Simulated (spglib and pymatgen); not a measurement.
```yaml
crystal:
  lattice:
    - [-4.36863, 4.36863, 2.54462]
    - [4.36863, -4.36863, 2.54462]
    - [4.36863, 4.36863, -2.54462]
  atoms:
    - { symbol: Tb, position: [0.00000, 0.00000, 0.00000] }
    - { symbol: Al, position: [0.00000, 0.34839, 0.34839] }
    - { symbol: Al, position: [0.00000, 0.65161, 0.65161] }
    - { symbol: Al, position: [0.34839, 0.00000, 0.34839] }
    - { symbol: Al, position: [0.65161, 0.00000, 0.65161] }
    - { symbol: Al, position: [0.50000, 0.28074, 0.78074] }
    - { symbol: Al, position: [0.50000, 0.71926, 0.21926] }
    - { symbol: Al, position: [0.28074, 0.50000, 0.78074] }
    - { symbol: Al, position: [0.71926, 0.50000, 0.21926] }
    - { symbol: Cu, position: [0.00000, 0.00000, 0.50000] }
    - { symbol: Cu, position: [0.00000, 0.50000, 0.00000] }
    - { symbol: Cu, position: [0.50000, 0.50000, 0.50000] }
    - { symbol: Cu, position: [0.50000, 0.00000, 0.00000] }
```

Task: Give the reciprocal lattice vectors (with 2π) and the volume of the Brillouin zone.

Result: rows in 1/Å:
```
0.0000  0.7191  1.2346
0.7191  0.0000  1.2346
0.7191  0.7191  0.0000
```

Zone volume 1.277 Å⁻³.

Task: Reduce the Γ-centred 10×10×10 Monkhorst–Pack mesh by symmetry and time reversal: how many points are left?

Result: 102 of 1000.

Structure: Materials Project mp-1104741, relaxed with DFT. (spglib and pymatgen; tolerance 0.01 Å.)
